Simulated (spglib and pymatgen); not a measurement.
Input:

```xyz
8
Lattice="7.4295 0.0000 0.0000 -3.7148 6.4341 0.0000 0.0000 0.0000 5.8707" Properties=species:S:1:pos:R:3 pbc="T T T"
Nd     1.8731     1.0814     4.4030
Nd     1.8417     5.3527     1.4677
Nd     0.0000     2.1628     1.4677
Nd     3.7148     4.2713     4.4030
Nd     5.5564     1.0814     4.4030
Nd    -1.8417     5.3527     1.4677
Ho     3.7148     2.1447     1.4677
Ho     0.0000     4.2894     4.4030
```

Task: Reduce this cell to its standard setting and name the space group.

Result: Hexagonal, point group 6/mmm, Pearson symbol hP8; the primitive cell holds 8 atoms. Sites, in one of the equivalent choices of origin:

Space group P6₃/mmc (No. 194); a = b = 7.430 Å, c = 5.871 Å, α = β = 90.00°, γ = 120.00°

| atom | site | symmetry | x | y | z |
|---|---|---|---|---|---|
| Nd | 6h | mm2 | 0.1681 | 0.3362 | 0.2500 |
| Ho | 2d | -6m2 | 0.6667 | 0.3333 | 0.2500 |

Structure: Materials Project mp-1186276, relaxed with DFT. By spglib and pymatgen, symprec 0.01 Å.
